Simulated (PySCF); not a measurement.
p-xylylene (C8H8), SMILES C=c1ccc(=C)cc1. The structure is a stationary point at B3LYP-D3(BJ)/def2-SVP.

The numbers are results of B3LYP-D3(BJ)/def2-SVP (PySCF), not measurements.

Harmonic wavenumbers (cm⁻¹): 109, 278, 325, 384, 402, 468, 490, 629, 656, 705, 762, 789, 815, 839, 848, 895, 906, 950, 976, 988, 1018, 1021, 1149, 1193, 1307, 1356, 1366, 1406, 1465, 1469, 1614, 1642, 1678, 1716, 3145, 3145, 3168, 3168, 3185, 3188, 3245, 3245. Rotational constants (GHz): 5.227, 1.613, 1.232; symmetry number 4.

Question: Work out the zero-point energy and the ideal-gas rigid-rotor harmonic-oscillator thermochemistry at 298.15 K and 1 atm.

Answer: ZPE = ½ Σ hcν = ½ × 58103 cm⁻¹ = 83.06 kcal/mol. H − E(el) = 87.84 kcal/mol. Entropy in cal/(mol K): translation 39.84, rotation 25.07, vibration 12.58, total 77.50. G − E(el) = 64.73 kcal/mol. Cp = 28.89 cal/(mol K). Modes under 150 cm⁻¹ make the vibrational entropy uncertain.
